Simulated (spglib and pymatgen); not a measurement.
```yaml
crystal:
  lattice:
    - [-4.52122, 4.52122, 4.51619]
    - [4.52122, -4.52122, 4.51619]
    - [4.52122, 4.52122, -4.51619]
  atoms:
    - { symbol: Pr, position: [0.50201, 0.12500, 0.87701] }
    - { symbol: Pr, position: [0.87500, 0.75201, 0.37701] }
    - { symbol: Pr, position: [0.24799, 0.62500, 0.12299] }
    - { symbol: Pr, position: [0.37500, 0.49799, 0.62299] }
    - { symbol: Eu, position: [0.75000, 0.25000, 0.50000] }
    - { symbol: Eu, position: [0.00000, 0.00000, 0.00000] }
    - { symbol: Se, position: [0.97976, 0.37960, 0.25004] }
    - { symbol: Se, position: [0.62040, 0.87044, 0.60016] }
    - { symbol: Se, position: [0.12956, 0.72972, 0.74996] }
    - { symbol: Se, position: [0.27028, 0.02024, 0.39984] }
    - { symbol: Se, position: [0.77024, 0.52028, 0.89984] }
    - { symbol: Se, position: [0.12960, 0.22976, 0.75004] }
    - { symbol: Se, position: [0.62044, 0.87040, 0.10016] }
    - { symbol: Se, position: [0.47972, 0.37956, 0.24996] }
```

Question: Compute the reciprocal basis b1, b2, b3 (a_i·b_j = 2π δ_ij).

Answer: rows in 1/Å:
```
0.0000  0.6949  0.6956
0.6949  0.0000  0.6956
0.6949  0.6949  0.0000
```

Zone volume 0.6717 Å⁻³.

Question: How many irreducible k-points remain of a Γ-centred 8×8×8 mesh, with time reversal?

Answer: 59 of 512.

Coordinates from mp-1173369 of the Materials Project (computed, not measured). (spglib and pymatgen; tolerance 0.01 Å.)
